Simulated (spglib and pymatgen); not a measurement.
## Ce3(SiNi3)2: one structure

The cell below is in an arbitrary setting: basis, origin, orientation and order of atoms are not standard.

```yaml
crystal:
  lattice:
    - [4.38130, -4.38130, 4.38130]
    - [8.76260, 0.00000, 0.00000]
    - [0.00000, 0.00000, 8.76260]
  atoms:
    - { symbol: Ce, position: [0.73744, 0.37866, 0.80200] }
    - { symbol: Ce, position: [0.73744, 0.37866, 0.23966] }
    - { symbol: Ce, position: [0.17510, 0.65983, 0.80200] }
    - { symbol: Ce, position: [0.73744, 0.09749, 0.52083] }
    - { symbol: Ce, position: [0.73744, 0.65983, 0.52083] }
    - { symbol: Ce, position: [0.29978, 0.09749, 0.23966] }
    - { symbol: Ni, position: [0.06336, 0.71570, 0.19491] }
    - { symbol: Ni, position: [0.73744, 0.71570, 0.18379] }
    - { symbol: Ni, position: [0.73744, 0.04162, 0.18379] }
    - { symbol: Ni, position: [0.06336, 0.71570, 0.52083] }
    - { symbol: Ni, position: [0.41152, 0.70458, 0.18379] }
    - { symbol: Ni, position: [0.06336, 0.37866, 0.85787] }
    - { symbol: Ni, position: [0.41152, 0.04162, 0.52083] }
    - { symbol: Ni, position: [0.06336, 0.05274, 0.85787] }
    - { symbol: Ni, position: [0.41152, 0.04162, 0.84675] }
    - { symbol: Ni, position: [0.73744, 0.04162, 0.85787] }
    - { symbol: Ni, position: [0.73744, 0.71570, 0.85787] }
    - { symbol: Ni, position: [0.41152, 0.37866, 0.18379] }
    - { symbol: Si, position: [0.23744, 0.87866, 0.52083] }
    - { symbol: Si, position: [0.23744, 0.37866, 0.52083] }
    - { symbol: Si, position: [0.23744, 0.37866, 0.02083] }
    - { symbol: Si, position: [0.23744, 0.87866, 0.02083] }
```

What is the symmetry of this crystal? Give space group, standard cell and sites.

Cubic, point group m-3m, Pearson symbol cI44; the primitive cell holds 22 atoms. Sites, in one of the equivalent choices of origin:

Space group Im-3m (No. 229); a = 8.763 Å, b = 8.763 Å, c = 8.763 Å, α = 90.00°, β = 90.00°, γ = 90.00°

| atom | site | symmetry | x | y | z |
|---|---|---|---|---|---|
| Ce | 12e | 4m.m | 0.0000 | 0.0000 | 0.2812 |
| Si | 8c | .-3m | 0.2500 | 0.2500 | 0.2500 |
| Ni | 24h | m.m2 | 0.0000 | 0.3370 | 0.3370 |

Structure: Materials Project mp-510324, relaxed with DFT. (spglib and pymatgen; tolerance 0.01 Å.)
